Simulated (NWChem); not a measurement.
System: CH2GaNO; SMILES O=C=[N][GaH2]

```xyz
6

Ga     0.0556    -1.1321     0.0000
H      1.6042    -1.3752     0.0000
H     -1.1238    -2.1561     0.0000
N     -0.4938     0.6446     0.0000
C     -0.0917     1.7877     0.0000
O      0.2255     2.9237     0.0000
```
Atoms are numbered in this order, from 1.

Program: NWChem. Pople sets run with spherical d functions. Coordinates come from a B3LYP/6-31G* (spherical d) optimisation. B3LYP is NWChem's, with the RPA form of VWN correlation.

### Question
Taking B3LYP/6-311G** as the yardstick, which of these has the fewest basis functions while keeping “dipole (D)” within 0.1 D of it: B3LYP/6-31G*; B3LYP/3-21G; B3LYP/STO-3G?

### Answer
B3LYP/6-31G*.
```
level           basis functions  dipole (D)
--------------  ---------------  ----------
B3LYP/STO-3G                 35        0.83
B3LYP/3-21G                  53        2.58
B3LYP/6-31G*                 78        2.73
B3LYP/6-311G**              110        2.79
```

The yardstick is one finite set, not the basis-set limit.
